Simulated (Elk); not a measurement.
Elk 10.2.4, DFT, PBE, spin-polarised, all-electron FP-LAPW, Elk's shipped species files: a generated cell (prototype structure at a guessed volume, not a measured phase) of VS (space group P1 as run), 2 atoms, spin-polarised from a ferromagnetic start. Basis and mesh were picked for this test and aren't claimed converged.

* **cell**: 4.02, 4.02, 4.02 Å; 60, 60, 60°
* **task**: ground state
* **xctype**: 20
* **spinpol**: true
* **reducebf**: 0.5
* **swidth**: 0.004 Hartree
* **k mesh (ngridk)**: 8×8×8
* **maxscl**: 100
* **rgkmax**: 7 (default)
* **empty states an atom (nempty)**: 4 (default)
* **epspot (Hartree)**: 1e-06 (default)
* **epsengy (Hartree)**: 0.0001 (default)
* **k-points after symmetry (for each spin)**: 512
* **largest matrix size**: 187
* **valence states**: 36

Settings of this run: mixtype = 3, mixsdb = 5, broydpm = [0.4, 0.01], tefvit = false; 4 threads, 1 BLAS thread.

```
loop  total energy (Hartree)  RMS change in potential
----  ----------------------  -----------------------
1             -1352.95166715                        -
2             -1352.95148593              1.830012256
3             -1352.95307737              1.830063178
4             -1352.95998710              1.829897826
5             -1352.95858527              1.825892380
6             -1354.74440387              1.793914990
7             -1395.66036018              1.487761118
8             -1395.49232039              1.454589174
9             -1395.69880298              1.496793976
10            -1393.96544610              1.481701096
11            -1388.85860703              1.306511889
12            -1397.25682340              1.208339928
13            -1386.83750857             0.9615589196
14            -1389.34942626              1.219083303
…                          …                        …
23            -1397.45531168              1.939261271
24            -1396.75934337              1.867396232
25            -1381.15018269              1.283676242
26            -1420.09669611              2.301576407
27            -1339.83009396             0.2339880175
28            -1352.18273840         0.9684641181E-01
29            -1329.58559627             0.6705607834
30            -1347.62758559             0.1103000364
…                          …                        …
37            -1348.64910074         0.1528086530E-03
38            -1348.64532936         0.4960474991E-04
39            -1348.64505065         0.2222244382E-04
40            -1348.64494238         0.1715460799E-04
41            -1348.64462955         0.3394667338E-05
42            -1348.64462582         0.1040831836E-05
43            -1348.64462738         0.4141146732E-06
44            -1348.64464204                        -
```

It converged after 44 self-consistent loops.

Which change of one setting makes this cycle converge in far fewer steps?

Several could match; the one computed here: broydpm = [0.7, 0.15] (19 self-consistent loops) or broydpm = [0.4, 0.5] (19 self-consistent loops) or broydpm = [0.4, 0.15] (default) (20 self-consistent loops), all else kept. The other changes of this size gave: broydpm = [0.2, 0.15] (23); broydpm = [0.1, 0.15] (29); broydpm = [0.05, 0.15] (39). The first change moves the result by: energy 0.021 meV/atom, site moment sizes under 0.001 μB. Counts are of single runs.
